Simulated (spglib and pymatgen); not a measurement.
Given:

```yaml
crystal:
  lattice:
    - [5.28604, 0.00000, 0.00000]
    - [-2.64302, 4.57784, 0.00000]
    - [0.00000, 0.00000, 8.62942]
  atoms:
    - { symbol: Al, position: [0.33333, 0.66667, 0.06195] }
    - { symbol: Al, position: [0.66667, 0.33333, 0.56195] }
    - { symbol: P, position: [0.66667, 0.33333, 0.93699] }
    - { symbol: P, position: [0.33333, 0.66667, 0.43699] }
    - { symbol: O, position: [0.02146, 0.51073, 0.49543] }
    - { symbol: O, position: [0.51073, 0.02146, 0.99543] }
    - { symbol: O, position: [0.48927, 0.51073, 0.49543] }
    - { symbol: O, position: [0.97854, 0.48927, 0.99543] }
    - { symbol: O, position: [0.48927, 0.97854, 0.49543] }
    - { symbol: O, position: [0.51073, 0.48927, 0.99543] }
    - { symbol: O, position: [0.33333, 0.66667, 0.26155] }
    - { symbol: O, position: [0.66667, 0.33333, 0.76155] }
```

Question: What is the symmetry of this crystal? Give space group, standard cell and sites.

Answer: Hexagonal, point group 6mm, Pearson symbol hP12; the primitive cell holds 12 atoms. Sites, in one of the equivalent choices of origin:

Space group P6₃mc (No. 186); a = b = 5.286 Å, c = 8.629 Å, α = β = 90.00°, γ = 120.00°

```csv
atom,site,symmetry,x,y,z
Al,2b,3m.,0.3333,0.6667,0.0619
P,2b,3m.,0.3333,0.6667,0.4370
O,6c,.m.,0.0215,0.5107,0.4954
O,2b,3m.,0.3333,0.6667,0.2616
```

The structure is the DFT-relaxed one (GGA, GGA+U or r2SCAN) of Materials Project entry mp-545974. (spglib and pymatgen; tolerance 0.01 Å.)
